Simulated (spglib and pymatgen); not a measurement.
This cell was written in a non-standard basis with a shifted origin.

```yaml
crystal:
  lattice:
    - [4.67128, -3.14956, 1.44820]
    - [0.02811, -5.74617, -0.90476]
    - [4.01011, 0.16149, -0.90101]
  atoms:
    - { symbol: B, position: [0.61261, 0.71206, 0.60232] }
    - { symbol: Rh, position: [0.11261, 0.21206, 0.10232] }
    - { symbol: Rh, position: [0.61261, 0.71206, 0.10232] }
    - { symbol: Rh, position: [0.11261, 0.71206, 0.10232] }
    - { symbol: Zr, position: [0.61261, 0.21206, 0.10232] }
```

Reduce this cell to its standard setting and name the space group.

Cubic, point group m-3m, Pearson symbol cP5, cubic perovskite structure; the primitive cell holds 5 atoms. Sites, in one of the equivalent choices of origin:

Space group Pm-3m (No. 221); a = 4.113 Å, b = 4.113 Å, c = 4.113 Å, α = 90.00°, β = 90.00°, γ = 90.00°

```
atom  site  symmetry       x       y       z
----  ----  --------  ------  ------  ------
Zr      1a      m-3m  0.0000  0.0000  0.0000
B       1b      m-3m  0.5000  0.5000  0.5000
Rh      3c    4/mm.m  0.0000  0.5000  0.5000
```

Structure: Materials Project mp-1068661, relaxed with DFT. (spglib and pymatgen; tolerance 0.01 Å.)
